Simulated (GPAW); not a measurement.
# Ta2NCl2 MXene monolayer in an electric field

Wanted: the out-of-plane polarisability of Ta2NCl2 MXene monolayer.

Main program and level: GPAW 26.7.0; GPAW, PAW setups; layer in a repeated cell with vacuum, relaxation of atoms and in-plane cell, in the first sound run; inputs show where later runs differ.

### 1. Set-up

The cell holds 5 atoms: 2 Cl, 2 Ta and 1 N. Cell: a = 3.155 Å, b = 3.155 Å, c = 20.059 Å, α = 90.0°, β = 90.0°, γ = 120.0°. Vacuum lies along c.

### 2. Relaxing the atoms

The atoms are relaxed first, since the surface dipole, and with it the work function, follows the positions of the outer layers.

Contents of run.py:

```python
import json
import numpy as np
from ase import Atoms
from ase.filters import FrechetCellFilter
from ase.optimize import BFGS
from gpaw import GPAW, PW

slab = Atoms(
    ['Cl', 'Ta', 'N', 'Ta', 'Cl'],
    positions=[
        [-0.00000, 1.82130, 7.00000],
        [1.57729, 0.91065, 8.78476],
        [0.00000, 0.00000, 10.02948],
        [-0.00000, 1.82130, 11.27419],
        [1.57729, 0.91065, 13.05895]],
    cell=[[3.15458, 0.0, 0.0], [-1.57729, 2.73195, 0.0], [0.0, 0.0, 20.059]],
    pbc=[True, True, True])

slab.calc = GPAW(mode=PW(600), xc='PBE', kpts={'size': (12, 12, 1), 'gamma': True},
                 occupations={'name': 'fermi-dirac', 'width': 0.05}, nbands='160%',
                 convergence={'density': 1e-05}, maxiter=200,
                 symmetry={'tolerance': 1e-3}, txt='slab.txt')
result = {}
# The in-plane cell is free; stress needs a cell that repeats along all three vectors
path = []
opt = BFGS(FrechetCellFilter(slab, mask=[1, 1, 0, 0, 0, 1]), maxstep=0.2)
opt.attach(lambda: path.append((slab.get_potential_energy(), slab.positions.tolist(), slab.get_forces().tolist())))
result['relaxed'] = bool(opt.run(fmax=0.02, steps=45))
result['path'] = path
result['cell'] = slab.cell.tolist()
print('in-plane lattice', slab.cell.cellpar().round(4)[[0, 1, 5]])
energy = slab.get_potential_energy()
fermi = slab.calc.get_fermi_level()
v = slab.calc.get_electrostatic_potential().mean((0, 1)) - fermi
n = slab.calc.get_pseudo_density().mean((0, 1))
L = slab.cell[2, 2]
z = np.arange(len(v)) * L / len(v)
low, high = slab.positions[:, 2].min(), slab.positions[:, 2].max()
below, above = np.interp([low - 4.8, high + 4.8], z, v)
slopes = [np.interp(x, z, np.gradient(v, z)) for x in (low - 4.8, high + 4.8)]
eps = np.array([[slab.calc.get_eigenvalues(k, s) for k in range(len(slab.calc.get_ibz_k_points()))]
                for s in range(slab.calc.get_number_of_spins())]) - fermi
top, bottom = eps[eps < 0].max(), eps[eps > 0].min()
dipole = slab.get_dipole_moment()[2]
print(f'energy {energy:.4f} eV, Fermi level {fermi:.4f} eV, dipole {dipole:.5f} e A')
print(f'potential 4.8 A off the faces, from the Fermi level: lower {below:.4f} eV, upper {above:.4f} eV')
print(f'slope of the potential there: lower {slopes[0]:.5f}, upper {slopes[1]:.5f} eV/A')
print(f'nearest levels on the mesh: {top:.4f} and {bottom:.4f} eV')
print('magnetic moment', round(slab.get_magnetic_moment(), 3))
result.update(energy=energy, fermi=fermi, dipole=dipole, below=below, above=above, slopes=slopes, edges=[top, bottom],
              z=z.tolist(), v=v.tolist(), n=n.tolist(), positions=slab.positions.tolist(),
              forces=slab.get_forces(apply_constraint=False).tolist(), moments=slab.get_magnetic_moments().tolist())
json.dump(result, open('result.json', 'w'))
```

Run with:

```console
> OMP_NUM_THREADS=1 OPENBLAS_NUM_THREADS=1 python run.py
```

The program printed:

```text
Step          Energy          fmax
BFGS:    0      -35.295158        0.487647
BFGS:    1      -35.303486        0.405490
BFGS:    2      -35.316911        0.141111
BFGS:    3      -35.317200        0.180842
BFGS:    4      -35.320658        0.448591
BFGS:    5      -35.324355        0.797589
BFGS:    6      -35.324086        0.686890
BFGS:    7      -35.359441        0.422121
BFGS:    8      -35.376816        0.333567
BFGS:    9      -35.378897        0.271123
BFGS:   10      -35.374747        0.057844
BFGS:   11      -35.374287        0.008501
in-plane lattice [  3.0537   3.0537 120.    ]
energy -35.3656 eV, Fermi level 3.2825 eV, dipole -0.00085 e A
potential 4.8 A off the faces, from the Fermi level: lower 3.6226 eV, upper 3.6263 eV
slope of the potential there: lower -0.00128, upper -0.00058 eV/A
nearest levels on the mesh: -0.0109 and 0.0410 eV
magnetic moment 0.0
```

It took 14 min on 1 thread of Arm Neoverse V2, shared host; peak memory 0.56 GiB.

This step gave:

```yaml
dipole_along_the_normal: -8.45e-4 e·Å
levels_nearest_the_fermi_level_on_the_mesh: -0.01091, 0.04099 eV from the Fermi level
```

Electrostatic potential energy of an electron (without an applied field's), less the Fermi level, planar mean against z:

| z (Å) | electrostatic potential energy of an electron (without an applied field's), less the Fermi level, planar mean (eV) |
| --- | --- |
| 0.0 | 3.62 |
| 0.5 | 3.62 |
| 1.0 | 3.62 |
| 1.5 | 3.62 |
| 2.0 | 3.62 |
| 2.5 | 3.62 |
| 3.0 | 3.62 |
| 3.5 | 3.62 |
| 4.0 | 3.61 |
| 4.5 | 3.59 |
| 5.0 | 3.48 |
| 5.5 | 2.95 |
| 6.0 | 0.0299 |
| 6.5 | -13.3 |
| 7.0 | -18.5 |
| 7.5 | -5.39 |
| 8.0 | -10.3 |
| 8.5 | -24.3 |
| 9.0 | -19.6 |
| 9.5 | -7.99 |
| 10.0 | -13.9 |
| 10.5 | -7.76 |
| 11.0 | -17.8 |
| 11.5 | -25.2 |
| 12.0 | -11.8 |
| 12.5 | -5.13 |
| 13.0 | -16.3 |
| 13.5 | -15.7 |
| 14.0 | -0.756 |
| 14.5 | 2.81 |
| 15.0 | 3.46 |
| 15.5 | 3.59 |
| 16.0 | 3.62 |
| 16.5 | 3.63 |
| 17.0 | 3.63 |
| 17.5 | 3.63 |
| 18.0 | 3.63 |
| 18.5 | 3.63 |
| 19.0 | 3.63 |
| 19.5 | 3.63 |

The pseudo valence density, planar mean oscillates, so the rows of the table below give means over windows of 1 Å about each position, cut where the curve ends. Its maxima inside the range that stand out by 2 % of the span (Å: e/Å³): 7.0: 0.611, 8.7: 1.47, 10.0: 0.738, 11.4: 1.47, 13.0: 0.611. Its minima: 7.7: 0.361, 9.4: 0.545, 10.7: 0.545, 12.4: 0.361.

Pseudo valence density, planar mean against z; means over each step:

z (Å), pseudo valence density, planar mean (e/Å³) and a bar:
```
        3       0.00 
        4       0.00 
        5       0.01 
        6       0.26 ########
        7       0.56 #################
        8       0.62 ###################
        9       0.99 ##############################
       10       0.67 ####################
       11       0.95 #############################
       12       0.67 ####################
       13       0.55 #################
       14       0.29 #########
       15       0.02 
       16       0.00 
       17       0.00
```

The relaxation lowered the energy of the cell by 0.0841 eV (energies extrapolated to zero smearing; the optimiser's log prints free energies). The largest force left on a free atom is 0.0085 eV/Å.

### 3. The slab's potential

The work function is the vacuum plateau of the electrostatic potential less the Fermi level; a dipole layer lets the two faces have plateaus of their own.

This step: GPAW, PAW setups; slab in vacuum (GPAW 26.7.0).

The cell differs from the one that the last finished run ended in (c 20.059 → 20.446 Å).

Changes to run.py since step 2:

```diff
@@ -3,4 +3,2 @@
 from ase import Atoms
-from ase.filters import FrechetCellFilter
-from ase.optimize import BFGS
 from gpaw import GPAW, PW
@@ -10,23 +8,16 @@
     positions=[
-        [-0.00000, 1.82130, 7.00000],
-        [1.57729, 0.91065, 8.78476],
-        [0.00000, 0.00000, 10.02948],
-        [-0.00000, 1.82130, 11.27419],
-        [1.57729, 0.91065, 13.05895]],
-    cell=[[3.15458, 0.0, 0.0], [-1.57729, 2.73195, 0.0], [0.0, 0.0, 20.059]],
-    pbc=[True, True, True])
+        [-0.00000, 1.76307, 7.00000],
+        [1.52686, 0.88153, 8.85507],
+        [0.00000, 0.00000, 10.22296],
+        [-0.00000, 1.76307, 11.59084],
+        [1.52686, 0.88153, 13.44591]],
+    cell=[[3.05372, -0.0, 0.0], [-1.52686, 2.6446, 0.0], [0.0, 0.0, 20.4459]],
+    pbc=[True, True, False])
 
-slab.calc = GPAW(mode=PW(600), xc='PBE', kpts={'size': (12, 12, 1), 'gamma': True},
+slab.calc = GPAW(mode=PW(500), xc='PBE', kpts={'size': (12, 12, 1), 'gamma': True},
                  occupations={'name': 'fermi-dirac', 'width': 0.05}, nbands='160%',
                  convergence={'density': 1e-05}, maxiter=200,
+                 poissonsolver={'dipolelayer': 'xy'},
                  symmetry={'tolerance': 1e-3}, txt='slab.txt')
 result = {}
-# The in-plane cell is free; stress needs a cell that repeats along all three vectors
-path = []
-opt = BFGS(FrechetCellFilter(slab, mask=[1, 1, 0, 0, 0, 1]), maxstep=0.2)
-opt.attach(lambda: path.append((slab.get_potential_energy(), slab.positions.tolist(), slab.get_forces().tolist())))
-result['relaxed'] = bool(opt.run(fmax=0.02, steps=45))
-result['path'] = path
-result['cell'] = slab.cell.tolist()
-print('in-plane lattice', slab.cell.cellpar().round(4)[[0, 1, 5]])
 energy = slab.get_potential_energy()
```

The program printed:

```text
energy -34.9187 eV, Fermi level 3.1542 eV, dipole 0.00019 e A
potential 4.8 A off the faces, from the Fermi level: lower 3.6275 eV, upper 3.6231 eV
slope of the potential there: lower -0.00058, upper 0.00058 eV/A
nearest levels on the mesh: -0.0103 and 0.0459 eV
magnetic moment 0.0
```

It took 49 s on 1 thread; peak memory 0.24 GiB.

This step gave:

* dipole along the normal: 1.91e-4 e·Å
* levels nearest the Fermi level on the mesh: -0.01031, 0.04594 eV from the Fermi level
* upper work function: 3.623 eV
* lower work function: 3.628 eV

The electrostatic potential energy of an electron (without an applied field's), less the Fermi level, planar mean by z:

| z (Å) | electrostatic potential energy of an electron (without an applied field's), less the Fermi level, planar mean (eV) |
| --- | --- |
| 0.0 | 3.63 |
| 0.5 | 3.63 |
| 1.0 | 3.63 |
| 1.5 | 3.63 |
| 2.0 | 3.63 |
| 2.5 | 3.63 |
| 3.0 | 3.63 |
| 3.5 | 3.63 |
| 4.0 | 3.62 |
| 4.5 | 3.61 |
| 5.0 | 3.55 |
| 5.5 | 3.27 |
| 6.0 | 1.74 |
| 6.5 | -6.16 |
| 7.0 | -22.3 |
| 7.5 | -8.25 |
| 8.0 | -6.63 |
| 8.5 | -19.3 |
| 9.0 | -24.5 |
| 9.5 | -10.9 |
| 10.0 | -10.6 |
| 10.5 | -9.43 |
| 11.0 | -12.1 |
| 11.5 | -25.2 |
| 12.0 | -17.6 |
| 12.5 | -5.92 |
| 13.0 | -9.66 |
| 13.5 | -21.7 |
| 14.0 | -4.59 |
| 14.5 | 2.06 |
| 15.0 | 3.32 |
| 15.5 | 3.56 |
| 16.0 | 3.61 |
| 16.5 | 3.62 |
| 17.0 | 3.62 |
| 17.5 | 3.62 |
| 18.0 | 3.62 |
| 18.5 | 3.62 |
| 19.0 | 3.62 |
| 19.5 | 3.62 |
| 20.0 | 3.62 |

The pseudo valence density, planar mean oscillates, so the rows of the table below give means over windows of 1 Å about each position, cut where the curve ends. Its maxima inside the range that stand out by 2 % of the span (Å: e/Å³): 7.2: 0.606, 8.9: 1.46, 10.2: 0.734, 11.5: 1.46, 13.3: 0.606. Its minima: 8.0: 0.356, 9.7: 0.537, 10.8: 0.537, 12.5: 0.356.

Pseudo valence density, planar mean against z; means over each step:

| z (Å) | pseudo valence density, planar mean (e/Å³) |
| --- | --- |
| 3 | 1.6e-5 |
| 4 | 2.7e-4 |
| 5 | 0.00635 |
| 6 | 0.167 |
| 7 | 0.558 |
| 8 | 0.498 |
| 9 | 1.10 |
| 10 | 0.652 |
| 11 | 0.797 |
| 12 | 0.869 |
| 13 | 0.515 |
| 14 | 0.380 |
| 15 | 0.0302 |
| 16 | 0.00106 |
| 17 | 5.3e-5 |

The potential is flat to 5.8e-4 eV/Å where it is read, so the vacuum is wide enough.

### 4. In a field

A uniform field along the normal polarises the slab; the atoms stay fixed, so this is the electronic response alone.

Changes to run.py since step 3:

```diff
@@ -4,2 +4,3 @@
 from gpaw import GPAW, PW
+from gpaw.external import ConstantElectricField
 
@@ -20,2 +21,3 @@
                  poissonsolver={'dipolelayer': 'xy'},
+                 external=ConstantElectricField(-0.2, [0, 0, 1]),
                  symmetry={'tolerance': 1e-3}, txt='slab.txt')
```

The program printed:

```text
energy -34.9260 eV, Fermi level 3.1523 eV, dipole -0.07352 e A
potential 4.8 A off the faces, from the Fermi level: lower 2.8051 eV, upper 4.4523 eV
slope of the potential there: lower -0.00054, upper 0.00065 eV/A
nearest levels on the mesh: -0.0055 and 0.0458 eV
magnetic moment 0.0
```

Run time: 2.8 min. Hardware: 1 thread; peak memory 0.49 GiB.

This step gave:

* dipole along the normal: -0.07352 e·Å
* levels nearest the Fermi level on the mesh: -0.005500, 0.04580 eV from the Fermi level
* potential below the slab, the applied field's own ramp left out: 2.805 eV from the Fermi level
* potential above the slab, the applied field's own ramp left out: 4.452 eV from the Fermi level

The electrostatic potential energy of an electron (without an applied field's), less the Fermi level, planar mean by z:

z (Å), electrostatic potential energy of an electron (without an applied field's), less the Fermi level, planar mean (eV) and a bar from the least value:
```
      0.0        3.6 #############################
      0.5        2.8 ############################
      1.0        2.8 ############################
      1.5        2.8 ############################
      2.0        2.8 ############################
      2.5        2.8 ############################
      3.0        2.8 ############################
      3.5        2.8 ############################
      4.0        2.8 ############################
      4.5        2.8 ############################
      5.0        2.7 ############################
      5.5        2.5 ############################
      6.0        1.0 ##########################
      6.5       -6.9 ##################
      7.0      -22.9 ##
      7.5       -8.8 #################
      8.0       -7.1 ##################
      8.5      -19.7 #####
      9.0      -24.8 
      9.5      -11.0 ##############
     10.0      -10.6 ###############
     10.5       -9.4 ################
     11.0      -12.0 #############
     11.5      -25.0 
     12.0      -17.3 ########
     12.5       -5.5 ####################
     13.0       -9.1 ################
     13.5      -21.0 ####
     14.0       -3.9 ######################
     14.5        2.8 ############################
     15.0        4.1 ##############################
     15.5        4.4 ##############################
     16.0        4.4 ##############################
     16.5        4.4 ##############################
     17.0        4.5 ##############################
     17.5        4.5 ##############################
     18.0        4.5 ##############################
     18.5        4.5 ##############################
     19.0        4.5 ##############################
     19.5        4.5 ##############################
     20.0        4.4 ##############################
```

The dipole is now -0.0735 e Å, against 1.9e-4 in the run without a field.

### 5. Field on

Changes to run.py since step 4:

```diff
@@ -21,3 +21,3 @@
                  poissonsolver={'dipolelayer': 'xy'},
-                 external=ConstantElectricField(-0.2, [0, 0, 1]),
+                 external=ConstantElectricField(-0.1, [0, 0, 1]),
                  symmetry={'tolerance': 1e-3}, txt='slab.txt')
```

The program printed:

```text
energy -34.9205 eV, Fermi level 3.1537 eV, dipole -0.03675 e A
potential 4.8 A off the faces, from the Fermi level: lower 3.2146 eV, upper 4.0379 eV
slope of the potential there: lower -0.00056, upper 0.00061 eV/A
nearest levels on the mesh: -0.0083 and 0.0459 eV
magnetic moment 0.0
```

The job ended after 2.8 min (1 thread; peak memory 0.49 GiB).

Numbers from this step:

```yaml
dipole_along_the_normal: -0.03675 e·Å
levels_nearest_the_fermi_level_on_the_mesh: -0.008268, 0.04590 eV from the Fermi level
potential_below_the_slab_the_applied_field_s_own_ramp_left_out: 3.215 eV from the Fermi level
potential_above_the_slab_the_applied_field_s_own_ramp_left_out: 4.038 eV from the Fermi level
```

Electrostatic potential energy of an electron (without an applied field's), less the Fermi level, planar mean against z:

z (Å), electrostatic potential energy of an electron (without an applied field's), less the Fermi level, planar mean (eV) and a bar from the least value:
```
      0.0        3.6 ##############################
      0.5        3.2 #############################
      1.0        3.2 #############################
      1.5        3.2 #############################
      2.0        3.2 #############################
      2.5        3.2 #############################
      3.0        3.2 #############################
      3.5        3.2 #############################
      4.0        3.2 #############################
      4.5        3.2 #############################
      5.0        3.1 #############################
      5.5        2.9 #############################
      6.0        1.4 ###########################
      6.5       -6.5 ###################
      7.0      -22.6 ###
      7.5       -8.5 #################
      8.0       -6.8 ###################
      8.5      -19.5 ######
      9.0      -24.7 
      9.5      -11.0 ###############
     10.0      -10.6 ###############
     10.5       -9.4 ################
     11.0      -12.1 #############
     11.5      -25.1 
     12.0      -17.5 ########
     12.5       -5.7 ####################
     13.0       -9.4 ################
     13.5      -21.3 ####
     14.0       -4.2 #####################
     14.5        2.5 ############################
     15.0        3.7 ##############################
     15.5        4.0 ##############################
     16.0        4.0 ##############################
     16.5        4.0 ##############################
     17.0        4.0 ##############################
     17.5        4.0 ##############################
     18.0        4.0 ##############################
     18.5        4.0 ##############################
     19.0        4.0 ##############################
     19.5        4.0 ##############################
     20.0        4.0 ##############################
```

The dipole is now -0.0367 e Å, against 1.9e-4 in the run without a field.

### 6. In a field

Changes to run.py since step 5:

```diff
@@ -21,3 +21,3 @@
                  poissonsolver={'dipolelayer': 'xy'},
-                 external=ConstantElectricField(-0.1, [0, 0, 1]),
+                 external=ConstantElectricField(-0.05, [0, 0, 1]),
                  symmetry={'tolerance': 1e-3}, txt='slab.txt')
```

The program printed:

```text
energy -34.9191 eV, Fermi level 3.1541 eV, dipole -0.01837 e A
potential 4.8 A off the faces, from the Fermi level: lower 3.4197 eV, upper 3.8314 eV
slope of the potential there: lower -0.00056, upper 0.00059 eV/A
nearest levels on the mesh: -0.0097 and 0.0459 eV
magnetic moment 0.0
```

Elapsed: 2.8 min, on 1 thread; peak memory 0.49 GiB.

Electrostatic potential energy of an electron (without an applied field's), less the Fermi level, planar mean against z:

z (Å), electrostatic potential energy of an electron (without an applied field's), less the Fermi level, planar mean (eV) and a bar from the least value:
```
      0.0        3.6 ##############################
      0.5        3.4 ##############################
      1.0        3.4 ##############################
      1.5        3.4 ##############################
      2.0        3.4 ##############################
      2.5        3.4 ##############################
      3.0        3.4 ##############################
      3.5        3.4 ##############################
      4.0        3.4 ##############################
      4.5        3.4 ##############################
      5.0        3.3 #############################
      5.5        3.1 #############################
      6.0        1.5 ############################
      6.5       -6.3 ###################
      7.0      -22.5 ###
      7.5       -8.4 #################
      8.0       -6.7 ###################
      8.5      -19.4 ######
      9.0      -24.6 #
      9.5      -10.9 ###############
     10.0      -10.6 ###############
     10.5       -9.4 ################
     11.0      -12.1 ##############
     11.5      -25.2 
     12.0      -17.6 ########
     12.5       -5.8 ####################
     13.0       -9.5 ################
     13.5      -21.5 ####
     14.0       -4.4 #####################
     14.5        2.3 ############################
     15.0        3.5 ##############################
     15.5        3.8 ##############################
     16.0        3.8 ##############################
     16.5        3.8 ##############################
     17.0        3.8 ##############################
     17.5        3.8 ##############################
     18.0        3.8 ##############################
     18.5        3.8 ##############################
     19.0        3.8 ##############################
     19.5        3.8 ##############################
     20.0        3.8 ##############################
```

(Part 1 of 2 ends here.)

[Logs are printed without paths, hosts, clocks, repeated set-up lines and the standing remarks that a program may print on its own settings, such as how far it seeks lower states.]

[Hosts, paths, dates, database ids (printed as entryN), source tags and the programs' standing remarks are cut or masked in the printed files.]
